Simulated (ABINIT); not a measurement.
A self-consistent single point of CaClF (P4/nmm, 6 atoms in the cell) with ABINIT.

Method: LDA (PW92), norm-conserving pseudopotentials (PseudoDojo nc-sr-04 LDA standard) (plane waves; ABINIT).

The change in words: lattice scaled by 0.98. Reference geometry:
```yaml
crystal:
  lattice:
    - [3.87066, 0.00000, 0.00000]
    - [0.00000, 3.87066, 0.00000]
    - [0.00000, 0.00000, 6.83236]
  atoms:
    - { symbol: Ca, position: [0.00000, 0.50000, 0.80483] }
    - { symbol: Ca, position: [0.50000, 0.00000, 0.19517] }
    - { symbol: Cl, position: [0.50000, 0.00000, 0.64510] }
    - { symbol: Cl, position: [0.00000, 0.50000, 0.35490] }
    - { symbol: F, position: [0.50000, 0.50000, 0.00000] }
    - { symbol: F, position: [0.00000, 0.00000, 0.00000] }
```

Reference input (self-consistent single point, DFT, LDA (PW92), plane waves, norm-conserving pseudopotentials (PseudoDojo nc-sr-04 LDA standard)): pseudos = [Ca.upf, Cl.upf, F.upf]; ecut = 1143 eV; occopt = 3; tsmear = 0.05 eV; ngkpt = 7 7 4; nshiftk = 1; shiftk = 0 0 0; potentials = PseudoDojo nc-sr-04 LDA standard; nband = 31; kptopt = 1; nstep = 100; tolvrs = 1e-12. This run's input differs from it in these lines:

```diff
@@ -3,3 +3,3 @@
 pseudos "Ca.upf, Cl.upf, F.upf"
-acell 3.8706550000 3.8706550000 6.8323560000 Angstrom
+acell 3.7932420000 3.7932420000 6.6957090000 Angstrom
 rprim
```

Output, abridged:

```
--- !BeginCycle
solver: {iscf: 7, nstep: 100, nline: 4, wfoptalg: 0, }
tolerances: {tolvrs: 1.00E-12, }
...

     iter   Etot(hartree)      deltaE(h)  residm     vres2
 ETOT  1  -159.63251783690    -1.596E+02 1.495E-01 9.265E+02
 ETOT  2  -159.72583016604    -9.331E-02 2.779E-02 3.632E+02
 ETOT  3  -159.85141791891    -1.256E-01 6.698E-03 1.277E+02
 ETOT  4  -159.85656957983    -5.152E-03 2.843E-03 2.103E+01
 ETOT  5  -159.85722590583    -6.563E-04 2.207E-03 4.535E-01
   [... 6 lines left out ...]
 ETOT 12  -159.85727357555     4.320E-12 7.393E-04 6.879E-10
 ETOT 13  -159.85727357555     6.253E-12 5.558E-04 9.721E-11
 ETOT 14  -159.85727357555    -9.095E-13 4.568E-04 4.218E-12
 ETOT 15  -159.85727357555    -5.940E-12 3.028E-04 4.992E-13
 At SCF step   15       vres2   =  4.99E-13 < tolvrs=  1.00E-12 =>converged.

 Cartesian components of stress tensor (hartree/bohr^3)
  sigma(1 1)=  3.94041365E-05  sigma(3 2)=  0.00000000E+00
  sigma(2 2)=  3.94041365E-05  sigma(3 1)=  0.00000000E+00
  sigma(3 3)=  3.96437090E-05  sigma(2 1)=  0.00000000E+00

 ----iterations are completed or convergence reached----

 reduced coordinates (array xred) for    6 atoms
       0.000000000000      0.500000000000      0.804830000000
       0.500000000000      0.000000000000      0.195170000000
       0.500000000000      0.000000000000      0.645100000000
       0.000000000000      0.500000000000      0.354900000000
       0.500000000000      0.500000000000      0.000000000000
       0.000000000000      0.000000000000      0.000000000000
 cartesian forces (eV/Angstrom) at end:
   [... lines left out ...]
 Fermi (or HOMO) energy (hartree) =   0.26497   Average Vxc (hartree)=  -0.39406
 Fermi (or HOMO) energy (eV) =   7.21012   Average Vxc (eV)= -10.72304
   [... lines left out ...]
total_energy        : -1.59857273575552E+02
total_energy_eV     : -4.34993763407739E+03
band_energy         : -1.49730145231267E+01
...

-Cartesian components of stress tensor (GPa)         [Pressure= -1.1617E+00 GPa]
- sigma(1 1)=  1.15930953E+00  sigma(3 2)=  0.00000000E+00
- sigma(2 2)=  1.15930953E+00  sigma(3 1)=  0.00000000E+00
- sigma(3 3)=  1.16635799E+00  sigma(2 1)=  0.00000000E+00

 Calculation completed.
```

The run converged in 15 iterations. Against the reference run the free energy goes down by 20.0 meV/atom, the pressure goes from -5.03 to -1.16 GPa, the largest force goes from 0.286 to 0.049 eV/Å and the gap on the mesh goes from 5.415 to 5.389 eV.

The starting cell comes from a database of computed structures (which also holds hypothetical and non-ambient phases and stackings), without a prior relaxation at this level. Its lattice was rescaled by a random factor within 2.5 % of one. For this run, on top of that: lattice scaled by 0.98.

Cost on one core of a shared machine: roughly 8 min.
